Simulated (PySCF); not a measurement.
Gas-phase reaction: GeI4 + 3 Br2 = GeBr2 + 4 IBr

Method: PySCF energies plus ideal-gas RRHO corrections (1 bar). † marks an energy on the PBE0/def2-TZVP geometry and frequencies. All species are closed-shell singlets. I: scalar-relativistic def2 core potential, no spin-orbit coupling. Br, Ge: all electrons, no relativistic terms. The harmonic model lacks anharmonicity and excited electronic states, which grow with temperature; levels with a mode under 35 cm⁻¹ are left out. Soft modes under 120 cm⁻¹ make the harmonic entropy rough for GeI4, GeBr2.

```
level               ΔE electronic, kJ  ΔH°(298 K), kJ  ΔS°(298 K), J/K  ΔG°(2000 K), kJ
------------------  -----------------  --------------  ---------------  ---------------
BLYP/def2-TZVP†                    18              14              186             -332
PBE/def2-TZVP†                     69              64              186             -282
PBE0/def2-SVP†                    103              99              186             -247
r2SCAN/def2-TZVP†                  95              90              186             -256
LDA/def2-TZVP†                    113             108              186             -238
ωB97M-V/def2-TZVP†                 86              82              186             -264
```
ΔH° is lowest at BLYP/def2-TZVP† and highest at LDA/def2-TZVP†. No reference value is set beside these.
